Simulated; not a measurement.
# Mg on Rh(111): change of the work function, part 2 of 4

How does Mg on the fcc site change the work function of Rh(111) as the layer fills?

Plane-wave DFT, PBE, built-in PAW.

So far, work function, upper face (eV): step 2 (the clean slab) 5.17.

### 3. The covered slab, k-mesh 4×4×1, coverage 0.111 ML

System of this step: Mg/Rh(111). The cell holds 37 atoms: 36 Rh and 1 Mg. Its edges and angles: a = 8.061 Å, b = 8.061 Å, c = 27.042 Å, α = 90.0°, β = 90.0°, γ = 60.0°. Vacuum lies along c.

The clean slab as it ended is repeated in the plane and the adsorbate is set on one face; the cell's size fixes the coverage, and the k-mesh shrinks with it to keep the sampling density about even. Adsorbate and upper layers relax, since the dipole depends on the height.

input.yaml reads:

```yaml
crystal:
  lattice:
    - [8.0610173054, -1.0e-10, 0.0]
    - [4.0305086528, 6.9810457668, 0.0]
    - [0.0, 0.0, 27.0415980123]
  atoms:
    - { symbol: Rh, position: [0.0, 0.0, 0.3328205676] }
    - { symbol: Rh, position: [0.1111111111, 0.1111111111, 0.4139522752] }
    - { symbol: Rh, position: [0.2222222222, 0.2222222222, 0.4949444203] }
    - { symbol: Rh, position: [0.0, 0.0, 0.5759204935] }
    - { symbol: Rh, position: [0.0, 0.3333333333, 0.3328205676] }
    - { symbol: Rh, position: [0.1111111111, 0.4444444444, 0.4139522752] }
    - { symbol: Rh, position: [0.2222222222, 0.5555555556, 0.4949444203] }
    - { symbol: Rh, position: [0.0, 0.3333333333, 0.5759204935] }
    - { symbol: Rh, position: [0.0, 0.6666666667, 0.3328205676] }
    - { symbol: Rh, position: [0.1111111111, 0.7777777778, 0.4139522752] }
    - { symbol: Rh, position: [0.2222222222, 0.8888888889, 0.4949444203] }
    - { symbol: Rh, position: [0.0, 0.6666666667, 0.5759204935] }
    - { symbol: Rh, position: [0.3333333333, 0.0, 0.3328205676] }
    - { symbol: Rh, position: [0.4444444444, 0.1111111111, 0.4139522752] }
    - { symbol: Rh, position: [0.5555555556, 0.2222222222, 0.4949444203] }
    - { symbol: Rh, position: [0.3333333333, 0.0, 0.5759204935] }
    - { symbol: Rh, position: [0.3333333333, 0.3333333333, 0.3328205676] }
    - { symbol: Rh, position: [0.4444444444, 0.4444444444, 0.4139522752] }
    - { symbol: Rh, position: [0.5555555556, 0.5555555556, 0.4949444203] }
    - { symbol: Rh, position: [0.3333333333, 0.3333333333, 0.5759204935] }
    - { symbol: Rh, position: [0.3333333333, 0.6666666667, 0.3328205676] }
    - { symbol: Rh, position: [0.4444444444, 0.7777777778, 0.4139522752] }
    - { symbol: Rh, position: [0.5555555556, 0.8888888889, 0.4949444203] }
    - { symbol: Rh, position: [0.3333333333, 0.6666666667, 0.5759204935] }
    - { symbol: Rh, position: [0.6666666667, 0.0, 0.3328205676] }
    - { symbol: Rh, position: [0.7777777778, 0.1111111111, 0.4139522752] }
    - { symbol: Rh, position: [0.8888888889, 0.2222222222, 0.4949444203] }
    - { symbol: Rh, position: [0.6666666667, 0.0, 0.5759204935] }
    - { symbol: Rh, position: [0.6666666667, 0.3333333333, 0.3328205676] }
    - { symbol: Rh, position: [0.7777777778, 0.4444444444, 0.4139522752] }
    - { symbol: Rh, position: [0.8888888889, 0.5555555556, 0.4949444203] }
    - { symbol: Rh, position: [0.6666666667, 0.3333333333, 0.5759204935] }
    - { symbol: Rh, position: [0.6666666667, 0.6666666667, 0.3328205676] }
    - { symbol: Rh, position: [0.7777777778, 0.7777777778, 0.4139522752] }
    - { symbol: Rh, position: [0.8888888889, 0.8888888889, 0.4949444203] }
    - { symbol: Rh, position: [0.6666666667, 0.6666666667, 0.5759204935] }
    - { symbol: Mg, position: [0.1111111111, 0.1111111111, 0.6671794324] }
kpoints:
  mp_grid: { grid: [4, 4, 1] }
hamiltonian:
  xc: pbe
scf:
  occupations: { method: fermi_dirac, width: 0.1 }
  convergence: { dr2_threshold: 1.0e-08 }
efield:
  axis: 3
  dipole_correction: true
  ramp_position: 0.97
  ramp_width: 0.06
relax:
  f_tol: 0.02
  max_steps: 60
  constraints:
    - { sites: [0, 1, 4, 5, 8, 9, 12, 13, 16, 17, 20, 21, 24, 25, 28, 29, 32, 33] }
output:
  write_potential: true
  write_density: true
  volumetric_format: npy
```

Launch:

```sh
dft run input.yaml --threads 4 --pin off --max-ram 16384MiB --backend cpu --events-out ev --progress --plain --runs-dir out
```

Numbers of over 12 decimals in the logs are rounded to 6 here.

Output:

```text
[...]
Crystal: 37 atoms, lattice volume = 1521.748 Å³
Basis set: ecut = 420 eV, 29905 PW (Γ), exchange–correlation on 108×108×384 points (8 copies of the dense FFT grid, shifted against one another)
Bands: 374, of which v1, the nominal top of the filled ones, is band 311 counted from 1 (310 counted from 0)
Symmetry: 6 space group operations
[...]
k-points: 4 of 16 (time reversal used)
[...]
SCF iter   1: F=—  HF=-232414.674992 eV  |F-HF|=—  |Δ(HF+E_count)|=         —  Δρ=3.87e-3  dr2=1.13e0  ethr=1.77e-3  p=0.371 e·Å  D=4.42e-2 V/Å  ΔV_dip=-1.19 eV  dr2_dipole=4.82e-1  V_vac-E_F(+/−)=3.77/4.97 eV  ⟨swp⟩=7.2  Hψ=6172  notcnv=0  defer=45
[...]
SCF iter  10: F=-232414.724761 eV  HF=-232414.724761 eV  |F-HF|=5.31e-8  |Δ(HF+E_count)|=   4.67e-8  Δρ=5.11e-7  dr2=5.40e-9  ethr=1.61e-12  p=0.480 e·Å  D=5.71e-2 V/Å  ΔV_dip=-1.54 eV  dr2_dipole=1.65e-10  V_vac-E_F(+/−)=3.62/5.16 eV  ⟨swp⟩=10.0  Hψ=10298  notcnv=0
SCF 1 converged in 10 iterations: F = -232414.724761 eV  dr2 = 5.40e-9
[...]
relax step   1: F+E_penalty+E_count = -232414.72476060 eV  Δ(F+E_penalty+E_count) = +0.000e0 eV  max|allowed force component| = 1.358e0 eV/Å  Δτ_max = 0.0000 Å  (10 SCF iters, accepted)
[...]
SCF iter   1: F=—  HF=-232414.998913 eV  |F-HF|=—  |Δ(HF+E_count)|=         —  Δρ=3.06e-3  dr2=8.21e-1  ethr=1.04e-4  p=0.480 e·Å  D=5.71e-2 V/Å  ΔV_dip=-1.54 eV  dr2_dipole=1.79e-1  V_vac-E_F(+/−)=3.63/5.17 eV  ⟨swp⟩=1.2  Hψ=4409  notcnv=0  defer=74
[...]
eigensolver tolerance schedule calibrated: the retry pair's looser diagonalisation under-reported the residual by θ = 0.22 (0.15/decade); ethr = c·dr2/N_el runs at the constant in force after the calibration composes with the one it found (an armed cap, an earlier calibration), c = 4.7e-2
[...]
SCF iter   2: F=—  HF=-232414.980009 eV  |F-HF|=—  |Δ(HF+E_count)|=   1.89e-2  Δρ=1.24e-3  dr2=3.03e-2  ethr=6.20e-5  p=0.501 e·Å  D=5.96e-2 V/Å  ΔV_dip=-1.61 eV  dr2_dipole=4.04e-4  V_vac-E_F(+/−)=3.56/5.17 eV  ⟨swp⟩=2.0  Hψ=1992  notcnv=0  defer=74
[...]
SCF iter  10: F=-232414.978618 eV  HF=-232414.978618 eV  |F-HF|=6.88e-8  |Δ(HF+E_count)|=   7.06e-8  Δρ=4.72e-7  dr2=5.55e-9  ethr=1.00e-12  p=0.492 e·Å  D=5.85e-2 V/Å  ΔV_dip=-1.58 eV  dr2_dipole=1.30e-10  V_vac-E_F(+/−)=3.59/5.17 eV  ⟨swp⟩=9.8  Hψ=10141  notcnv=0
SCF 2 converged in 10 iterations: F = -232414.978618 eV  dr2 = 5.55e-9
relax step   2: F+E_penalty+E_count = -232414.97861806 eV  Δ(F+E_penalty+E_count) = -2.539e-1 eV  max|allowed force component| = 8.629e-1 eV/Å  Δτ_max = 0.1962 Å  (10 SCF iters, accepted)
SCF iter   1: F=—  HF=-232415.073082 eV  |F-HF|=—  |Δ(HF+E_count)|=         —  Δρ=3.17e-3  dr2=7.32e-1  ethr=1.28e-3  p=0.492 e·Å  D=5.85e-2 V/Å  ΔV_dip=-1.58 eV  dr2_dipole=1.35e-1  V_vac-E_F(+/−)=3.59/5.18 eV  ⟨swp⟩=4.5  Hψ=2957  notcnv=0  defer=73
[...]
SCF iter  10: F=-232415.055399 eV  HF=-232415.055399 eV  |F-HF|=5.77e-8  |Δ(HF+E_count)|=   1.72e-7  Δρ=4.17e-7  dr2=4.57e-9  ethr=1.61e-12  p=0.476 e·Å  D=5.66e-2 V/Å  ΔV_dip=-1.53 eV  dr2_dipole=2.48e-13  V_vac-E_F(+/−)=3.64/5.17 eV  ⟨swp⟩=10.0  Hψ=10272  notcnv=0
SCF 3 converged in 10 iterations: F = -232415.055399 eV  dr2 = 4.57e-9
relax step   3: F+E_penalty+E_count = -232415.05539900 eV  Δ(F+E_penalty+E_count) = -7.678e-2 eV  max|allowed force component| = 2.648e-1 eV/Å  Δτ_max = 0.1995 Å  (10 SCF iters, accepted)
[...]
relax step   4: F+E_penalty+E_count = -232415.06414845 eV  Δ(F+E_penalty+E_count) = -8.749e-3 eV  max|allowed force component| = 2.555e-2 eV/Å  Δτ_max = 0.0249 Å  (9 SCF iters, accepted)
SCF iter   1: F=—  HF=-232415.061451 eV  |F-HF|=—  |Δ(HF+E_count)|=         —  Δρ=3.92e-4  dr2=8.52e-3  ethr=2.18e-5  p=0.479 e·Å  D=5.70e-2 V/Å  ΔV_dip=-1.54 eV  dr2_dipole=2.82e-3  V_vac-E_F(+/−)=3.63/5.17 eV  ⟨swp⟩=2.0  Hψ=2305  notcnv=0  defer=74
[...]
SCF iter   8: F=-232415.064675 eV  HF=-232415.064675 eV  |F-HF|=1.88e-8  |Δ(HF+E_count)|=   3.29e-8  Δρ=3.11e-7  dr2=4.83e-9  ethr=1.61e-12  p=0.479 e·Å  D=5.70e-2 V/Å  ΔV_dip=-1.54 eV  dr2_dipole=3.33e-10  V_vac-E_F(+/−)=3.63/5.17 eV  ⟨swp⟩=9.5  Hψ=10031  notcnv=0
SCF 5 converged in 8 iterations: F = -232415.064675 eV  dr2 = 4.83e-9
relax step   5: F+E_penalty+E_count = -232415.06467483 eV  Δ(F+E_penalty+E_count) = -5.264e-4 eV  max|allowed force component| = 3.151e-3 eV/Å  Δτ_max = 0.0057 Å  (8 SCF iters, accepted)
NSCF: frozen V_eff on 4 k-points
[...]
SCF converged after 8 iterations
Free energy (F): -232415.064675 eV
[...]
Internal energy: -232413.125717 eV  (E = F + TS)
E sigma→0 (E₀):  -232414.095196 eV
Entropy (-TS):   -1.938958 eV (-52.404 meV/atom)
Fermi energy:    4.462118 eV
Dipole field:    D = 0.056990 V/Å  (p = 0.479268 e·Å, saw-weighted, corrected)
Work function:   Φ+ = 3.6296 eV   Φ− = 5.1707 eV
[...]
--- Forces (eV/Å), atoms counted from 1 ---
  atom   1  Rh    -0.00709936    -0.00409882     0.04917768
  atom   2  Rh     0.00000000     0.00000000     0.04983013
  atom   3  Rh    -0.00012358    -0.00007135    -0.00123227
  atom   4  Rh    -0.00122317    -0.00070620     0.00093773
  atom   5  Rh     0.00000000     0.00819763     0.04917768
  atom   6  Rh     0.00645393    -0.00376040    -0.05021218
  atom   7  Rh    -0.00156716     0.00090480     0.00114305
  atom   8  Rh     0.00000000     0.00141240     0.00093773
  atom   9  Rh     0.00368432    -0.00212714     0.07827373
  atom  10  Rh     0.00648357    -0.00370907    -0.05021218
  atom  11  Rh     0.00000000     0.00014270    -0.00123227
  atom  12  Rh     0.00231132    -0.00133444    -0.00106616
  atom  13  Rh     0.00709936    -0.00409882     0.04917768
  atom  14  Rh    -0.00002964     0.00746947    -0.05021218
  atom  15  Rh    -0.00000000    -0.00180960     0.00114305
  atom  16  Rh     0.00122317    -0.00070620     0.00093773
  atom  17  Rh     0.01096337     0.00632970     0.01788513
  atom  18  Rh     0.00000000     0.00000000     0.00679553
  atom  19  Rh     0.00156716     0.00090480     0.00114305
  atom  20  Rh    -0.00197911    -0.00114264     0.00025218
  atom  21  Rh    -0.00000000    -0.01265941     0.01788513
  atom  22  Rh    -0.00648357    -0.00370907    -0.05021218
  atom  23  Rh     0.00272903    -0.00157561    -0.00121822
  atom  24  Rh     0.00000000     0.00228527     0.00025218
  atom  25  Rh     0.00000000     0.00425429     0.07827373
  atom  26  Rh     0.00002964     0.00746947    -0.05021218
  atom  27  Rh     0.00012358    -0.00007135    -0.00123227
  atom  28  Rh     0.00000000     0.00266888    -0.00106616
  atom  29  Rh    -0.01096337     0.00632970     0.01788513
  atom  30  Rh    -0.00645393    -0.00376040    -0.05021218
  atom  31  Rh     0.00000000     0.00315121    -0.00121822
  atom  32  Rh     0.00197911    -0.00114264     0.00025218
  atom  33  Rh    -0.00368432    -0.00212714     0.07827373
  atom  34  Rh     0.00000000    -0.00000000    -0.18797530
  atom  35  Rh    -0.00272903    -0.00157561    -0.00121822
  atom  36  Rh    -0.00231132    -0.00133444    -0.00106616
  atom  37  Mg     0.00000000    -0.00000000     0.00011609
  max |Σ_I F_I| component: 4.81e-5 eV/Å
--- Band table (eV) ---
  k-point 0: bands = [... 307 lower, 4.3741, 4.3741, 4.3777, 4.4197, 4.4197, 4.4241, 4.4384, 4.4384, ... 59 higher]
  k-point 1: bands = [... 307 lower, 4.3959, 4.4088, 4.4311, 4.4566, 4.4760, 4.5422, 4.5459, 4.5851, ... 59 higher]
  k-point 2: bands = [... 307 lower, 4.2456, 4.4310, 4.4516, 4.4706, 4.5395, 4.5738, 4.6119, 4.6258, ... 59 higher]
  k-point 3: bands = [... 307 lower, 4.2995, 4.4212, 4.4704, 4.4926, 4.5582, 4.6041, 4.6118, 4.6582, ... 59 higher]
--- Relaxed structure (5 steps of the walk, 5 accepted, 0 SCFs on fresh bases) ---
  F+E_penalty+E_count = -232415.06467483 eV   max|allowed force component| = 3.151e-3 eV/Å
  atoms:
    - { symbol: Rh, position: [1.1111113280699722e-11, 1.1111113280699717e-11, 0.332821] }
    - { symbol: Rh, position: [0.111111, 0.111111, 0.413952] }
    - { symbol: Rh, position: [0.221991, 0.221991, 0.495265] }
    - { symbol: Rh, position: [-0.00273577, -0.00273577, 0.576641] }
    - { symbol: Rh, position: [1.1111112030448567e-11, 0.333333, 0.332821] }
    - { symbol: Rh, position: [0.111111, 0.444444, 0.413952] }
    - { symbol: Rh, position: [0.222632, 0.555351, 0.495263] }
    - { symbol: Rh, position: [-0.00273577, 0.338805, 0.576641] }
    - { symbol: Rh, position: [-2.2222168549745902e-11, 0.666667, 0.332821] }
    - { symbol: Rh, position: [0.111111, 0.777778, 0.413952] }
    - { symbol: Rh, position: [0.221991, 0.889352, 0.495265] }
    - { symbol: Rh, position: [0.000213018, 0.666560, 0.575900] }
    - { symbol: Rh, position: [0.333333, 1.1111113280699717e-11, 0.332821] }
    - { symbol: Rh, position: [0.444444, 0.111111, 0.413952] }
    - { symbol: Rh, position: [0.555351, 0.222632, 0.495263] }
    - { symbol: Rh, position: [0.338805, -0.00273577, 0.576641] }
    - { symbol: Rh, position: [0.333333, 0.333333, 0.332821] }
    - { symbol: Rh, position: [0.444444, 0.444444, 0.413952] }
    - { symbol: Rh, position: [0.555351, 0.555351, 0.495263] }
    - { symbol: Rh, position: [0.333326, 0.333326, 0.576599] }
    - { symbol: Rh, position: [0.333333, 0.666667, 0.332821] }
    - { symbol: Rh, position: [0.444444, 0.777778, 0.413952] }
    - { symbol: Rh, position: [0.555695, 0.888819, 0.494862] }
    - { symbol: Rh, position: [0.333326, 0.666682, 0.576599] }
    - { symbol: Rh, position: [0.666667, -2.222220430692889e-11, 0.332821] }
    - { symbol: Rh, position: [0.777778, 0.111111, 0.413952] }
    - { symbol: Rh, position: [0.889352, 0.221991, 0.495265] }
    - { symbol: Rh, position: [0.666560, 0.000213018, 0.575900] }
    - { symbol: Rh, position: [0.666667, 0.333333, 0.332821] }
    - { symbol: Rh, position: [0.777778, 0.444444, 0.413952] }
    - { symbol: Rh, position: [0.888819, 0.555695, 0.494862] }
    - { symbol: Rh, position: [0.666682, 0.333326, 0.576599] }
    - { symbol: Rh, position: [0.666667, 0.666667, 0.332821] }
    - { symbol: Rh, position: [0.777778, 0.777778, 0.413952] }
    - { symbol: Rh, position: [0.888819, 0.888819, 0.494862] }
    - { symbol: Rh, position: [0.666560, 0.666560, 0.575900] }
    - { symbol: Mg, position: [0.111111, 0.111111, 0.653049] }
```

It took 11 min on 4 threads of Arm Neoverse V1, shared host; peak memory 9.5 GiB.

Step by step:

| step | energy less that of the first step (eV) | largest force component (eV/Å) |
| --- | --- | --- |
| 1 | 0.0000 | 1.3583 |
| 2 | -0.2539 | 0.8629 |
| 3 | -0.3306 | 0.2648 |
| 4 | -0.3394 | 0.0256 |
| 5 | -0.3399 | 0.0032 |

The run keeps the 6 symmetry operations that it works with, so distortions that break them were not tested.

The atoms that moved most (Å):

| atom | dx | dy | dz | length |
| --- | --- | --- | --- | --- |
| Mg37 | 0.000 | 0.000 | -0.382 | 0.382 |
| Rh4 | -0.033 | -0.019 | 0.019 | 0.043 |
| Rh16 | 0.033 | -0.019 | 0.019 | 0.043 |
| Rh8 | 0.000 | 0.038 | 0.019 | 0.043 |
| Rh20 | 0.000 | 0.000 | 0.018 | 0.018 |
| Rh32 | 0.000 | 0.000 | 0.018 | 0.018 |
| Rh24 | 0.000 | 0.000 | 0.018 | 0.018 |
| Rh27 | 0.003 | -0.002 | 0.009 | 0.009 |

The relaxed structure:

```xyz
37
Lattice="8.0610 0.0000 0.0000 4.0305 6.9810 0.0000 0.0000 0.0000 27.0416" Properties=species:S:1:pos:R:3
Rh    0.0000    0.0000    9.0000
Rh    1.3435    0.7757   11.1939
Rh    2.6842    1.5497   13.3928
Rh   -0.0331   -0.0191   15.5933
Rh    1.3435    2.3270    9.0000
Rh    2.6870    3.1027   11.1939
Rh    4.0330    3.8769   13.3927
Rh    1.3435    2.3652   15.5933
Rh    2.6870    4.6540    9.0000
Rh    4.0305    5.4297   11.1939
Rh    5.3740    6.2086   13.3928
Rh    2.6883    4.6533   15.5732
Rh    2.6870    0.0000    9.0000
Rh    4.0305    0.7757   11.1939
Rh    5.3740    1.5542   13.3927
Rh    2.7201   -0.0191   15.5933
Rh    4.0305    2.3270    9.0000
Rh    5.3740    3.1027   11.1939
Rh    6.7150    3.8769   13.3927
Rh    4.0304    2.3270   15.5922
Rh    5.3740    4.6540    9.0000
Rh    6.7175    5.4297   11.1939
Rh    8.0619    6.2049   13.3819
Rh    5.3740    4.6541   15.5922
Rh    5.3740    0.0000    9.0000
Rh    6.7175    0.7757   11.1939
Rh    8.0638    1.5497   13.3928
Rh    5.3740    0.0015   15.5732
Rh    6.7175    2.3270    9.0000
Rh    8.0610    3.1027   11.1939
Rh    9.4045    3.8793   13.3819
Rh    6.7176    2.3270   15.5922
Rh    8.0610    4.6540    9.0000
Rh    9.4045    5.4297   11.1939
Rh   10.7472    6.2049   13.3819
Rh    8.0597    4.6533   15.5732
Mg    1.3435    0.7757   17.6595
```

This step gave:

```yaml
energy_at_zero_smearing: -232414.0952 eV
work_function_upper_face: 3.630 eV
work_function_lower_face: 5.171 eV
dipole_along_the_normal: 0.4793 e·Å
step_between_the_vacuum_levels: -1.541 eV
```

Running mean over 2.194 Å of the planar mean; the ramp of the sawtooth is left out. Electron's electrostatic potential energy less the Fermi level against z:

| z (Å) | electron's electrostatic potential energy less the Fermi level (eV) |
| --- | --- |
| 4 | 5.17 |
| 5 | 5.17 |
| 6 | 5.10 |
| 7 | 4.16 |
| 8 | -5.57 |
| 9 | -12.7 |
| 10 | -13.1 |
| 11 | -13.2 |
| 12 | -13.2 |
| 13 | -13.2 |
| 14 | -13.1 |
| 15 | -13.0 |
| 16 | -11.7 |
| 17 | -1.31 |
| 18 | 2.71 |
| 19 | 3.29 |
| 20 | 3.59 |
| 21 | 3.62 |
| 22 | 3.63 |
| 23 | 3.63 |

The relaxation took 5 steps and lowered the energy by 0.34 eV; the largest force on the free atoms ends at 0.0032 eV/Å.

The covered face has 3.63 eV, -1.54 eV against the clean one; the bare back face has moved by +0.00 eV, a measure of how thin the slab is.

[end of part 2 of 4]

[Logs are printed without paths, hosts, clocks, repeated set-up lines and the standing remarks that a program may print on its own settings, such as how far it seeks lower states.]

[Hosts, paths, dates, database ids (printed as entryN), source tags and the programs' standing remarks are cut or masked in the printed files.]

[Maps of the electrostatic potential energy from the program leave out the sawtooth potential of an applied field or a dipole correction, so their vacuum need not be flat; planar profiles and work functions include it.]
